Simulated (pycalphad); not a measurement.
Source of the numbers: pycalphad with the COST 507 light-alloy database (1999); pressure 1 atm. The database dates from 1999; later assessments differ in places, in temperatures and in the compounds included. Phase fractions are per mole of atoms. Diffusion is slow at the low end, where real alloys seldom reach equilibrium.

Task: Give the equilibrium state of W-20.69Al (wt.%) at 1977 °C.

Result: LIQUID, fraction 0.879, with 27.2 Al wt.%; BCC_A2, fraction 0.121, with 1.1 Al wt.%.

Task: Give the equilibrium state of W-20.69Al (wt.%) at 577 °C.

Result: 
```
T = 850.00 K, P = 101325 Pa, N = 1 mol of atoms
G = -42093 J/mol, H = 5845 J/mol, S = 56.40 J/(mol K)  (SER reference)
chemical potentials (J/mol): W -36591, Al -45188
phase             fraction       x(W)      x(Al)
AL4W                0.7836     0.2000     0.8000
BCC_A2              0.2164     0.9395     0.0605
```

Database names, with the compositions (at.%) that they take in these runs: AL4W: Al 80 W 20. BCC_A2 is bcc.
